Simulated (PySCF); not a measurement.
Gas-phase reaction: 3 SiCl₂F₂ → SiCl₃ + 3 Cl + 2 SiF₃

Computed with PySCF and rigid-rotor harmonic-oscillator thermochemistry at 1 bar. † marks an energy on the PBE0/def2-TZVP geometry and frequencies. Open shells (unrestricted): SiCl₃ (multiplicity 2), Cl (multiplicity 2), SiF₃ (multiplicity 2); the rest are closed-shell singlets. Spin-orbit splitting is ignored; it lowers the true energy and changes the entropy of Cl.

PBE0/def2-SVP† gives ΔH°(298 K) = 1395 kJ.

What do M06-2X/def2-TZVP†, BLYP/def2-TZVP†, r2SCAN/def2-TZVP† give?

M06-2X/def2-TZVP†: 1425 kJ; BLYP/def2-TZVP†: 1311 kJ; r2SCAN/def2-TZVP†: 1414 kJ. For scale, ΔH°(298 K) is 1395 kJ at this level, 1479 kJ at ωB97M-V/def2-TZVP†, and runs from 1079 to 1596 kJ over the 20 levels computed.
